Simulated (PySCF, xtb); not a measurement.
CH6AsBO, SMILES O(C)B[AsH2].

GFN2-xTB run with xtb at its own geometry gives an orbital gap of 4.28 eV and a dipole moment of 3.60 D.

Coordinates come from a B3LYP-D3(BJ)/def2-SVP optimisation. This is a generated structure with no PubChem entry under its InChIKey; it may be hypothetical. One conformer was computed; it need not be the lowest.

Q: What does PBE/def2-TZVP run with PySCF give? (The exact figures need the calculation; the answer reports its results.)

A: gap 4.44 eV (levels -5.92 and -1.48 eV), dipole 2.27 D.
